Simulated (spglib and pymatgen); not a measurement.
```cif
data_Nb6Se16W2
_chemical_formula_sum 'Nb6 W2 Se16'
_space_group_name_H-M_alt 'Cm'
_space_group_IT_number 8
_space_group_name_Hall 'C -2y'
_cell_length_a 26.76590
_cell_length_b 3.45479
_cell_length_c 5.98288
_cell_angle_alpha 90.000
_cell_angle_beta 94.488
_cell_angle_gamma 90.000
loop_
_atom_site_label
_atom_site_type_symbol
_atom_site_symmetry_multiplicity
_atom_site_Wyckoff_symbol
_atom_site_fract_x
_atom_site_fract_y
_atom_site_fract_z
_atom_site_occupancy
Nb1 Nb 2 a 0.24970 0.50000 0.25000 1
Nb2 Nb 2 a 0.49990 0.00000 0.48970 1
Nb3 Nb 2 a 0.24980 0.00000 0.75020 1
W1 W 2 a 0.49990 0.50000 0.00860 1
Se1 Se 2 a 0.06290 0.00000 0.34990 1
Se2 Se 2 a 0.31300 0.50000 0.60550 1
Se3 Se 2 a 0.06010 0.50000 0.86010 1
Se4 Se 2 a 0.31300 0.00000 0.10560 1
Se5 Se 2 a 0.18660 0.50000 0.56160 1
Se6 Se 2 a 0.43970 0.00000 0.81790 1
Se7 Se 2 a 0.18650 0.00000 0.06140 1
Se8 Se 2 a 0.43700 0.50000 0.30560 1
```

**Question.** How many optical modes are there at Γ, of which symmetry, and which show in IR and Raman spectra?

**Answer.** Point group m, 12 atoms in the primitive cell, 36 modes. Γ = 24A' + 12A''. Acoustic: 2A' + A''. IR active: 22A' + 11A''. Raman active: 22A' + 11A''. Silent: none. (Labels as in phonopy's character tables, standard setting.)

**Question.** Which tensor components does the point group allow?

**Answer.** 
```
Quantity                                                                                                     Value
------------------------  ----------------------------------------------------------------------------------------
Point group                                                                                                      m
Centre of inversion                                                                                             no
Chiral (Sohncke) group                                                                                          no
Spontaneous polarisation                                                                  allowed, components x, z
Dielectric tensor                                                       4 independent; non-zero ε11, ε22, ε33, ε13
Piezoelectric tensor                     10 independent; non-zero d11, d12, d13, d15, d24, d26, d31, d32, d33, d35
Elastic tensor            13 independent; non-zero C11, C12, C13, C15, C22, C23, C25, C33, C35, C44, C46, C55, C66
```

(Cartesian frame: b along y, a along x; Voigt indices.)

Coordinates from mp-1220566 of the Materials Project (computed, not measured). Worked out with spglib and pymatgen to 0.01 Å.
